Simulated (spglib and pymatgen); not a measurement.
Space group P2₁/c (No. 14); a = 7.671 Å, b = 5.572 Å, c = 7.815 Å, α = 90.00°, β = 101.21°, γ = 90.00°

| atom | site | symmetry | x | y | z |
|---|---|---|---|---|---|
| La | 4e | 1 | 0.3456 | 0.2275 | 0.0979 |
| Ta | 4e | 1 | 0.1667 | 0.7339 | 0.3036 |
| O | 4e | 1 | 0.6648 | 0.4900 | 0.1359 |
| O | 4e | 1 | 0.6182 | 0.0163 | 0.1685 |
| O | 4e | 1 | 0.1673 | 0.8366 | 0.0526 |
| O | 4e | 1 | 0.0532 | 0.4167 | 0.2087 |

**Question.** List the strongest reflections for Fe Kα radiation (λ = 1.93735 Å).

**Answer.** Simulated powder pattern, Fe Kα, λ = 1.93735 Å (kinematic, ideal powder, no thermal factors, no anomalous dispersion; the 30 strongest lines at most, above 1 %, up to 2θ = 90°):

```json
[
 {"2θ (°)": "24.99", "d (Å)": "4.478", "I/Imax (%)": "10", "hkl": "(110)"},
 {"2θ (°)": "29.28", "d (Å)": "3.833", "I/Imax (%)": "13", "hkl": "(002)"},
 {"2θ (°)": "29.84", "d (Å)": "3.762", "I/Imax (%)": "20", "hkl": "(200)"},
 {"2θ (°)": "30.18", "d (Å)": "3.721", "I/Imax (%)": "10", "hkl": "(-1 0 2)"},
 {"2θ (°)": "35.73", "d (Å)": "3.158", "I/Imax (%)": "71", "hkl": "(012)"},
 {"2θ (°)": "36.20", "d (Å)": "3.118", "I/Imax (%)": "100", "hkl": "(210)"},
 {"2θ (°)": "36.49", "d (Å)": "3.094", "I/Imax (%)": "32", "hkl": "(-1 1 2)"},
 {"2θ (°)": "37.79", "d (Å)": "2.991", "I/Imax (%)": "10", "hkl": "(-2 0 2)"},
 {"2θ (°)": "40.69", "d (Å)": "2.786", "I/Imax (%)": "34", "hkl": "(020)"},
 {"2θ (°)": "41.12", "d (Å)": "2.758", "I/Imax (%)": "15", "hkl": "(112)"},
 {"2θ (°)": "43.13", "d (Å)": "2.636", "I/Imax (%)": "20", "hkl": "(-2 1 2)"},
 {"2θ (°)": "46.44", "d (Å)": "2.457", "I/Imax (%)": "14", "hkl": "(202)"},
 {"2θ (°)": "49.47", "d (Å)": "2.315", "I/Imax (%)": "8.8", "hkl": "(-3 0 2)"},
 {"2θ (°)": "51.27", "d (Å)": "2.239", "I/Imax (%)": "9.4", "hkl": "(220)"},
 {"2θ (°)": "55.11", "d (Å)": "2.094", "I/Imax (%)": "5.5", "hkl": "(122)"},
 {"2θ (°)": "56.74", "d (Å)": "2.039", "I/Imax (%)": "11", "hkl": "(-2 2 2)"},
 {"2θ (°)": "59.57", "d (Å)": "1.950", "I/Imax (%)": "19", "hkl": "(-1 0 4)"},
 {"2θ (°)": "61.99", "d (Å)": "1.881", "I/Imax (%)": "6.5", "hkl": "(400)"},
 {"2θ (°)": "63.43", "d (Å)": "1.843", "I/Imax (%)": "22", "hkl": "(222)"},
 {"2θ (°)": "63.70", "d (Å)": "1.836", "I/Imax (%)": "5.8", "hkl": "(-4 0 2)"},
 {"2θ (°)": "65.85", "d (Å)": "1.782", "I/Imax (%)": "17", "hkl": "(410)"},
 {"2θ (°)": "65.92", "d (Å)": "1.781", "I/Imax (%)": "12", "hkl": "(-3 2 2)"},
 {"2θ (°)": "69.83", "d (Å)": "1.693", "I/Imax (%)": "14", "hkl": "(114)"},
 {"2θ (°)": "70.84", "d (Å)": "1.671", "I/Imax (%)": "8.6", "hkl": "(032)"},
 {"2θ (°)": "71.13", "d (Å)": "1.665", "I/Imax (%)": "15", "hkl": "(230)"},
 {"2θ (°)": "73.61", "d (Å)": "1.617", "I/Imax (%)": "14", "hkl": "(-3 1 4)"},
 {"2θ (°)": "74.65", "d (Å)": "1.598", "I/Imax (%)": "13", "hkl": "(-1 2 4)"},
 {"2θ (°)": "75.74", "d (Å)": "1.578", "I/Imax (%)": "6.0", "hkl": "(-2 3 2)"},
 {"2θ (°)": "78.38", "d (Å)": "1.533", "I/Imax (%)": "6.7", "hkl": "(-4 2 2)"},
 {"2θ (°)": "79.62", "d (Å)": "1.513", "I/Imax (%)": "8.2", "hkl": "(412)"}
]
```

Structure: Materials Project mp-4421, relaxed with DFT. Analysis: spglib and pymatgen, 0.01 Å.
